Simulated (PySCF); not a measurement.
Gas-phase reaction: H₃SiN(CH₃)₂ + CH₃SiH₂ = NH₃ + 2 SiH₃ + C₃H₅ (allyl)

Method: PySCF energies plus ideal-gas RRHO corrections (1 bar). † marks an energy on the PBE0/def2-TZVP geometry and frequencies. CCSD(T) freezes the core. Open shells (unrestricted): CH₃SiH₂ (multiplicity 2), SiH₃ (multiplicity 2), C₃H₅ (allyl) (multiplicity 2); the rest are closed-shell singlets. CH₃SiH₂: computed as isolated molecules; such fragments, hydroxides, amides, oligomers or adducts are transient or little studied in the gas. CCSD(T) isn't extrapolated to the basis-set limit. Warning, spin contamination: C₃H₅ (allyl) (CCSD(T)/def2-SVP†).

PBE0/def2-QZVP† gives ΔH°(298 K) = 382 kJ.

Question: What do ωB97X-V/def2-TZVP†, CCSD(T)/def2-SVP†, PBE0/def2-SVP† give?

Answer: ωB97X-V/def2-TZVP†: 420 kJ; CCSD(T)/def2-SVP†: 386 kJ; PBE0/def2-SVP†: 404 kJ. For scale, ΔH°(298 K) is 382 kJ at this level, 412 kJ at ωB97M-V/def2-TZVP†, and runs from 266 to 521 kJ over the 19 levels computed.
